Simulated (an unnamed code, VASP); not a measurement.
**Te4MoW (2H-MoTe2 under 2H-WTe2, AA'): VASP beside the unnamed code**

Wanted: the spread between two codes on one cell, functional and k mesh. The structure shown is the end of the unnamed-code relaxation below.

Main program and level: unnamed code; plane waves, with VASP 6.6.1 beside it; PBE with D3(BJ).

## (1) The structure

The cell holds 6 atoms: 4 Te, 1 Mo and 1 W. Cell: a = 3.503 Å, b = 3.503 Å, c = 53.158 Å, α = 90.0°, β = 90.0°, γ = 120.0°. Vacuum lies along c.

## (2) the unnamed code: relaxation, PBE with D3(BJ)

The unnamed code runs on its default PAW (the set named soft_2) files.

This run makes the geometry at which the two programs are then compared.

input.yaml

```yaml
crystal:
  lattice:
    - [3.55, 0.0, 0.0]
    - [-1.775, 3.0743901834, 0.0]
    - [0.0, 0.0, 53.1577344721]
  atoms:
    - { symbol: Te, position: [0.3333333333, 0.6666666667, 0.3959912929] }
    - { symbol: Mo, position: [0.0, 0.0, 0.431490385] }
    - { symbol: Te, position: [0.3333333333, 0.6666666667, 0.4669894772] }
    - { symbol: Te, position: [0.0, 0.0, 0.5290688723] }
    - { symbol: W, position: [0.3333333333, 0.6666666667, 0.5665387897] }
    - { symbol: Te, position: [0.0, 0.0, 0.6040087071] }
  periodic: [true, true, false]
kpoints:
  mp_grid: { grid: [12, 12, 1] }
hamiltonian:
  xc: pbe
  dispersion: d3bj
scf:
  occupations: { method: fermi_dirac, width: 0.05 }
  convergence: { dr2_threshold: 1.0e-09 }
relax:
  f_tol: 0.004
  max_steps: 90
  cell: {}
output:
  write_potential: true
  write_density: true
  volumetric_format: npy
```

The run is started by

```bash
> dft run input.yaml --threads 4 --pin off --max-ram 6144MiB --backend cpu --events-out ev --progress --plain --runs-dir out
```

Numbers of over 12 decimals in the logs are rounded to 6 here.

Log:

```text
Warning: relax.cell: scf.convergence.dr2_threshold = 1e-9 eV is looser than the 1.3530939749e-10 eV advised for a relaxation that steers and ends on the stress (1e-10 eV for each atom of the cell: 6, times the square of relax.cell.stress_2d_tol = 0.05 N/m over 21.1 Å (the atoms' height at the walk's start and 5 Å past either face), 2.374e-2 GPa, over a crystal's default 0.05). What an SCF threshold leaves in a stress goes as its square root, and in the free energy as the threshold itself, and one threshold admits the most on a small cell: [figures from the program's tests cut] Set scf.convergence.dr2_threshold to 1.3530939749e-10 eV or tighter. [rest of the remark cut]
Engine: dft, x86_64-unknown-linux-gnu
Pseudopotentials: kind: paw
Pseudopotential: Te, paw, valence charge 16, recommended cutoff 420 eV (normal), Te.paw
Pseudopotential: Mo, paw, valence charge 14, recommended cutoff 420 eV (normal), Mo.paw
Pseudopotential: W, paw, valence charge 14, recommended cutoff 420 eV (normal), W.paw
Functional definition: PBE
  parameter kappa = 0.804
  parameter beta = 0.066725
  exchange = pbe_x(kappa = kappa, mu = beta*pi^2/3)
  correlation = pbe_c(beta = beta)
Crystal: 6 atoms, lattice volume = 580.168 Å³
Basis set: ecut = 420 eV, 11247 PW (Γ), exchange–correlation on 48×48×720 points (8 copies of the dense FFT grid, shifted against one another)
Bands: 56, of which v1, the nominal top of the filled ones, is band 46 counted from 1 (45 counted from 0)
Symmetry: 6 space group operations
Space group: P3m1 (ITA 156), of the structure as read, at distance tolerance 8.3e-5 Å
k-points: 19 of 144 (time reversal used)
Non-local potential: Te, projectors of the file, l = 0: 2, l = 1: 2, l = 2: 2, l = 3: 2
Non-local potential: Mo, projectors of the file, l = 0: 3, l = 1: 2, l = 2: 2, l = 3: 1
Non-local potential: W, projectors of the file, l = 0: 3, l = 1: 2, l = 2: 2, l = 3: 1
PAW form: soft (Blöchl's): semilocal exchange-correlation on the pseudo side does not see the compensation charge
PAW one-centre angular grid: Te, 590 points (default); XC on 64 Gauss nodes
PAW one-centre angular grid: Mo, 590 points (default); XC on 64 Gauss nodes
PAW one-centre angular grid: W, 590 points (default); XC on 64 Gauss nodes
Initial density: superposition of atomic densities (neutral atoms: chi_scale 0, normalization atom), corrected by the library's trained network
Initial wavefunctions: pseudopotential atomic-orbital guess
Functional: x = pbe(κ = 0.804, μ = 0.219515), c = pbe(β = 0.066725)
SCF iter   1: F=—  HF=-43263.853127 eV  |F-HF|=—  |Δ(HF+E_count)|=         —  Δρ=2.46e-3  dr2=1.66e-1  ethr=1.77e-3  ⟨swp⟩=18.0  Hψ=6915  notcnv=0
preconditioner: auto → Resta (q_TF=auto, 2.007 Å⁻¹)  ε∞=2.7  [insulator: Δε(μ)=0.746 eV  Ē_g=7.007 eV  σ=0.050 eV  W_gap=1.00  n_scr=32 (ndim 8)  ℏωp=9.2 eV  f_vac=0.717  D(μ)=0.00/eV (n_scr^D=0)  ε∞_Penn≈2.7  vacuum switching on, ρ_ref=3.6e-3 e/Å³]
SCF iter   2: F=—  HF=-43263.876757 eV  |F-HF|=—  |Δ(HF+E_count)|=   2.36e-2  Δρ=2.45e-3  dr2=4.74e-1  ethr=1.80e-4  ⟨swp⟩=4.5  Hψ=2157  notcnv=0  defer=29  recentre
SCF iter   3: F=—  HF=-43263.845961 eV  |F-HF|=—  |Δ(HF+E_count)|=   3.08e-2  Δρ=1.61e-3  dr2=3.80e-2  ethr=1.80e-4  ⟨swp⟩=4.4  Hψ=1772  notcnv=0  defer=27
SCF iter   4: F=—  HF=-43263.849588 eV  |F-HF|=—  |Δ(HF+E_count)|=   3.63e-3  Δρ=7.20e-4  dr2=2.13e-2  ethr=4.13e-5  ⟨swp⟩=2.4  Hψ=1677  notcnv=0  defer=28
SCF iter   5: F=—  HF=-43263.849120 eV  |F-HF|=—  |Δ(HF+E_count)|=   4.68e-4  Δρ=3.16e-4  dr2=6.29e-4  ethr=2.31e-5  ⟨swp⟩=2.2  Hψ=1286  notcnv=0  defer=28
SCF iter   6: F=—  HF=-43263.849278 eV  |F-HF|=—  |Δ(HF+E_count)|=   1.58e-4  Δρ=1.83e-4  dr2=5.62e-4  ethr=6.83e-7  ⟨swp⟩=3.5  Hψ=1918  notcnv=0  defer=28
SCF iter   7: F=—  HF=-43263.849300 eV  |F-HF|=—  |Δ(HF+E_count)|=   2.18e-5  Δρ=6.96e-5  dr2=8.96e-5  ethr=6.11e-7  ⟨swp⟩=2.4  Hψ=1279  notcnv=0  defer=28
SCF iter   8: F=—  HF=-43263.849328 eV  |F-HF|=—  |Δ(HF+E_count)|=   2.76e-5  Δρ=3.30e-5  dr2=6.70e-6  ethr=9.74e-8  ⟨swp⟩=3.0  Hψ=1515  notcnv=0  defer=28
SCF iter   9: F=—  HF=-43263.849396 eV  |F-HF|=—  |Δ(HF+E_count)|=   6.85e-5  Δρ=3.02e-5  dr2=1.98e-5  ethr=7.28e-9  ⟨swp⟩=3.2  Hψ=2009  notcnv=0  defer=28
SCF iter  10: F=—  HF=-43263.849395 eV  |F-HF|=—  |Δ(HF+E_count)|=   9.13e-7  Δρ=1.82e-5  dr2=1.06e-5  ethr=7.28e-9  ⟨swp⟩=3.1  Hψ=1606  notcnv=0  defer=28
[...]
SCF iter   1: F=—  HF=-43264.398049 eV  |F-HF|=—  |Δ(HF+E_count)|=         —  Δρ=1.95e-5  dr2=3.00e-7  ethr=5.15e-8  ⟨swp⟩=7.5  Hψ=12355  notcnv=0
preconditioner: auto → Resta (q_TF=auto, 2.016 Å⁻¹)  ε∞=2.6  [insulator: Δε(μ)=0.956 eV  Ē_g=7.497 eV  σ=0.050 eV  W_gap=1.00  n_scr=34 (ndim 8)  ℏωp=9.4 eV  f_vac=0.726  D(μ)=0.00/eV (n_scr^D=0)  ε∞_Penn≈2.6  vacuum switching on, ρ_ref=4.1e-3 e/Å³]
SCF iter   2: F=—  HF=-43264.398101 eV  |F-HF|=—  |Δ(HF+E_count)|=   5.16e-5  Δρ=9.83e-6  dr2=7.97e-8  ethr=3.26e-10  ⟨swp⟩=4.0  Hψ=3011  notcnv=0
SCF iter   3: F=—  HF=-43264.398101 eV  |F-HF|=—  |Δ(HF+E_count)|=   1.10e-7  Δρ=2.49e-6  dr2=7.30e-8  ethr=8.66e-11  ⟨swp⟩=3.0  Hψ=2122  notcnv=0
SCF iter   4: F=—  HF=-43264.398101 eV  |F-HF|=—  |Δ(HF+E_count)|=   3.65e-9  Δρ=1.35e-6  dr2=2.03e-8  ethr=7.94e-11  ⟨swp⟩=3.0  Hψ=1732  notcnv=0
SCF iter   5: F=—  HF=-43264.398101 eV  |F-HF|=—  |Δ(HF+E_count)|=  2.69e-10  Δρ=4.89e-7  dr2=3.26e-9  ethr=2.21e-11  ⟨swp⟩=2.8  Hψ=1424  notcnv=0
SCF iter   6: F=-43264.398101 eV  HF=-43264.398101 eV  |F-HF|=5.82e-11  |Δ(HF+E_count)|=  6.48e-10  Δρ=1.86e-7  dr2=1.53e-10  ethr=1.09e-12  ⟨swp⟩=16.3  Hψ=9517  notcnv=0
SCF 6 converged in 6 iterations: F = -43264.398101 eV  dr2 = 1.53e-10
relax step   6: F+E_penalty+E_count = -43264.39810080 eV  Δ(F+E_penalty+E_count) = +8.248e-4 eV  max|allowed force component| = 8.715e-4 eV/Å  Δτ_max = 0.0000 Å  P = -0.016 N/m  Ω = 564.890 Å³  fix = [c, alpha, beta]  reactions: c -0.000 N/m  stress off target by 1.61e-2 N/m on what of the cell is left free  SCF on the basis re-selected at this cell (its energy is not comparable with the rows above)  (6 SCF iters)
basis re-selected at this cell: Δ(F+E_penalty+E_count) = +8.248e-4 eV, ΔP = +0.003 N/m vs the last step (what re-selecting the basis moved, of the pressure what is left beyond the Pulay correction that the steps carried, after the strain that the cell walked since its last selection, with what the two solves' SCF thresholds leave and, on support functions, any second-order correction that the steps lacked; it is no m [...]
WARN: The output density's exchange-correlation potential varies sharply where the density is thin. Do not read a vacuum level from v_tot or v_xc, or from such a field of the output density. On a cell that repeats whose density bears no net charge and no dipole along the vacuum's axis use v_es (v_loc + v_h of the components); under efield.dipole_correction with no amplitude use v_es + v_field, which holds any externa [...]
SCF converged after 6 iterations
Free energy (F): -43264.398101 eV
Harris-Foulkes:  -43264.398101 eV  (|F-HF|=5.82e-11)
Internal energy: -43264.398091 eV  (E = F + TS)
E sigma→0 (E₀):  -43264.398096 eV
Entropy (-TS):   -0.000010 eV (-0.002 meV/atom)
Fermi energy:    -4.185652 eV
--- Per-component energies (eV) ---
  E_band       = -2766.574298
  E_kinetic    = 1618.570068
  E_local      = -650310.545915  (includes V_loc(G=0)·N_el)
  E_nonlocal   = -1094.611386
  E_hartree    = 324849.378060
  E_xc         = -949.138994
  E_vxc        = -886.641067  (∫ρ·V_xc dr)
  E_paw        = -30415.472166  (= ΣΔE_a)
  E_vpaw       = -1792.099898  (= ΣTr[D̂ρ^β])
  E_aug_tail   = -0.000704  (compensation charges beyond the density's cutoff)
  E_ewald      = 313040.242864
  E_disp       = -2.819917  (pairwise vdW)
  E_smearing   = -0.000010  (= −TS)
  E_closure    = 0.000000  (closes the sum)
  Σ components = -43264.398101   (vs F -43264.398101, Δ=0.00e0)
--- Forces (eV/Å), atoms counted from 1 ---
  atom   1  Te     0.00000000    -0.00000000     0.00014225
  atom   2  Mo     0.00000000     0.00000000    -0.00087177
  atom   3  Te     0.00000000    -0.00000000    -0.00058448
  atom   4  Te     0.00000000     0.00000000     0.00023993
  atom   5  W      0.00000000    -0.00000000     0.00026675
  atom   6  Te     0.00000000     0.00000000     0.00080575
  max |Σ_I F_I| component: 1.57e-6 eV/Å
--- 2D stress c σ (N/m, compression-positive) ---
       -0.016053       0.000000      -0.000000
       -0.000000      -0.016053      -0.000000
       -0.000000      -0.000000      -0.000000
  P = ½ c Tr σ = -0.0161 N/m
--- Band table (eV; the first three rows and the last of 19) ---
  k-point 0: bands = [... 42 lower, -5.5001, -5.5001, -5.4934, -4.6318, -1.6664, -1.6664, -1.4991, -1.4991, ... 6 higher]
  k-point 1: bands = [... 42 lower, -5.6297, -5.5119, -5.4380, -4.6849, -2.0464, -1.9177, -1.8295, -1.7500, ... 6 higher]
  k-point 2: bands = [... 42 lower, -5.8555, -5.5750, -5.4806, -5.0343, -2.7813, -2.6017, -2.4579, -2.1759, ... 6 higher]
  k-point 18: bands = [... 42 lower, -6.6148, -6.6054, -4.8733, -4.6540, -3.6130, -3.4504, -3.2177, -2.5192, ... 6 higher]
  the weakly bound empty levels are not read free of the cell's end (no_gap_told)
--- Relaxed structure (5 steps of the walk, 5 accepted, 1 SCFs on fresh bases) ---
  F+E_penalty+E_count = -43264.39810080 eV   max|allowed force component| = 8.715e-4 eV/Å   (the final SCF, on the basis selected at the relaxed cell)
  cell:  # Å, volume = 564.8902 Å³
    - [3.502946, -1.741342705945975e-18, 0]
    - [-1.751473, 3.033640, 0]
    - [0, 0, 53.1577344721]
  atoms:
    - { symbol: Te, position: [0.333333, 0.666667, 0.400362] }
    - { symbol: Mo, position: [5.0243112341202606e-18, -2.7755575615628914e-17, 0.434513] }
    - { symbol: Te, position: [0.333333, 0.666667, 0.468684] }
    - { symbol: Te, position: [1.387816168389746e-19, -2.7755575615628914e-17, 0.529152] }
    - { symbol: W, position: [0.333333, 0.666667, 0.563523] }
    - { symbol: Te, position: [-1.0232877962341203e-17, -2.7755575615628914e-17, 0.597853] }
```

Wall time 5.2 min (4 threads of Intel Xeon at 2.50GHz (Skylake/Cascade Lake), shared host); peak memory 1.3 GiB.

## (3) VASP: single point, PBE with D3(BJ)

The same cell, functional, mesh and smearing now go to VASP, with its own data sets.

Lines of VASP's logs that name or quote its potential files are left out.

INCAR

```
SYSTEM = Te4MoW
PREC = Accurate
ENCUT = 520
EDIFF = 1E-06
NELM = 120
ISMEAR = -1
SIGMA = 0.05
LREAL = .FALSE.
ALGO = Normal
GGA = PE
IVDW = 12
NBANDS = 28
LASPH = .TRUE.
LORBIT = 11
LWAVE = .FALSE.
LCHARG = .FALSE.
ISIF = 2
LDIPOL = .TRUE.
IDIPOL = 3
DIPOL = 0.5 0.5 0.499
LVHAR = .TRUE.
GGA_COMPAT = .FALSE.
EFERMI = MIDGAP
NELMDL = -8
KPAR = 2
```

POSCAR

```
Te4MoW
1.0
    3.5029461378      0.0000000000      0.0000000000
   -1.7514730689      3.0336403434      0.0000000000
    0.0000000000      0.0000000000     53.1577344721
Te Mo W
4 1 1
Direct
    0.3333333333      0.6666666667      0.4003616495
    0.3333333333      0.6666666667      0.4686841442
    0.0000000000      0.0000000000      0.5291523525
    0.0000000000      0.0000000000      0.5978534038
    0.0000000000      0.0000000000      0.4345126197
    0.3333333333      0.6666666667      0.5635233544
```

KPOINTS

```
Automatic mesh
0
Gamma
12 12 1
0 0 0
```

PAW data sets: Te, Mo_sv and W (PBE family, release 64).

The run is started by

```bash
> mpirun -np 2 vasp_std
```

Log:

```text
[banner, memory and clock lines left out]
running    2 mpi-ranks, on    1 nodes
 distrk:  each k-point on    1 cores,    2 groups
 distr:  one band on    1 cores,    1 groups

 POSCAR found type information on POSCAR TeMoW
 POSCAR found :  3 types and       6 ions
 LDA part: xc-table for (Slater+PW92), standard interpolation
|                                                                             |
|           W    W    AA    RRRRR   N    N  II  N    N   GGGG   !!!           |
|           W    W   A  A   R    R  NN   N  II  NN   N  G    G  !!!           |
|           W    W  A    A  R    R  N N  N  II  N N  N  G       !!!           |
|           W WW W  AAAAAA  RRRRR   N  N N  II  N  N N  G  GGG   !            |
|           WW  WW  A    A  R   R   N   NN  II  N   NN  G    G                |
|           W    W  A    A  R    R  N    N  II  N    N   GGGG   !!!           |
|                                                                             |
|     One of the lattice vectors is very long (>50 A), but AMIN is rather     |
|     large. This can spoil convergence since charge sloshing might occur     |
|     along the long lattice vector. If problems with convergence are         |
|     observed, try to decrease AMIN to a smaller value (e.g. 0.01).          |
|     Note: This warning only applies if the self-consistency cycle is        |
|     used.                                                                   |
|                                                                             |

 POSCAR, INCAR and KPOINTS ok, starting setup
 FFT: planning ... GRIDC
 FFT: planning ... GRID_SOFT
 FFT: planning ... GRID
 WAVECAR not read
 entering main loop
       N       E                     dE             d eps       ncg     rms          rms(c)
DAV:   1     0.283820620274E+03    0.28382E+03   -0.17531E+04  1368   0.114E+03
DAV:   2    -0.704942147889E+01   -0.29087E+03   -0.28456E+03  1560   0.213E+02
DAV:   3    -0.375823312873E+02   -0.30533E+02   -0.30220E+02  1360   0.668E+01
DAV:   4    -0.387706613565E+02   -0.11883E+01   -0.11765E+01  1688   0.137E+01
DAV:   5    -0.387934086677E+02   -0.22747E-01   -0.22666E-01  1596   0.208E+00
DAV:   6    -0.387939632368E+02   -0.55457E-03   -0.55418E-03  1712   0.297E-01
DAV:   7    -0.387939727931E+02   -0.95563E-05   -0.95521E-05  1600   0.404E-02
DAV:   8    -0.387939731433E+02   -0.35022E-06   -0.34980E-06  1420   0.618E-03    0.248E+01
DAV:   9    -0.378768260747E+02    0.91715E+00   -0.61532E+00  1360   0.123E+01    0.112E+01
DAV:  10    -0.379845990923E+02   -0.10777E+00   -0.75719E+00  1196   0.123E+01    0.697E+00
DAV:  11    -0.374353249544E+02    0.54927E+00   -0.18505E+00  1224   0.707E+00    0.277E+00
DAV:  12    -0.374326523064E+02    0.26726E-02   -0.28684E-01  1464   0.247E+00    0.108E+00
DAV:  13    -0.374291644100E+02    0.34879E-02   -0.17246E-02  1260   0.715E-01    0.586E-01
DAV:  14    -0.374266281318E+02    0.25363E-02   -0.11330E-02  1336   0.510E-01    0.217E-01
[...]
DAV:  22    -0.374264903166E+02   -0.83618E-04   -0.67317E-06  1144   0.100E-02    0.728E-03
DAV:  23    -0.374265280966E+02   -0.37780E-04   -0.25433E-06  1020   0.652E-03    0.412E-03
DAV:  24    -0.374265575840E+02   -0.29487E-04   -0.15775E-06   912   0.497E-03    0.326E-03
DAV:  25    -0.374265841275E+02   -0.26544E-04   -0.42308E-07   824   0.239E-03    0.157E-03
DAV:  26    -0.374265912971E+02   -0.71697E-05   -0.10976E-07   744   0.109E-03    0.168E-03
DAV:  27    -0.374265970017E+02   -0.57045E-05   -0.45155E-08   656   0.979E-04    0.951E-04
DAV:  28    -0.374266041118E+02   -0.71101E-05   -0.11428E-07   748   0.100E-03    0.471E-04
DAV:  29    -0.374266047714E+02   -0.65965E-06   -0.16640E-08   672   0.501E-04
   1 F= -.40246472E+02 E0= -.40246467E+02  d E =-.102263E-04
```

[end of part 1 of 2]

[Lines on the potential files, build, host, timing and source positions are cut from VASP's logs without a mark.]

[Logs are printed without paths, hosts, clocks, repeated set-up lines and the standing remarks that a program may print on its own settings, such as how far it seeks lower states.]

[Hosts, paths, dates, database ids (printed as entryN), source tags and the programs' standing remarks are cut or masked in the printed files.]

[VASP runs that did not converge can be left out without a line of their own.]
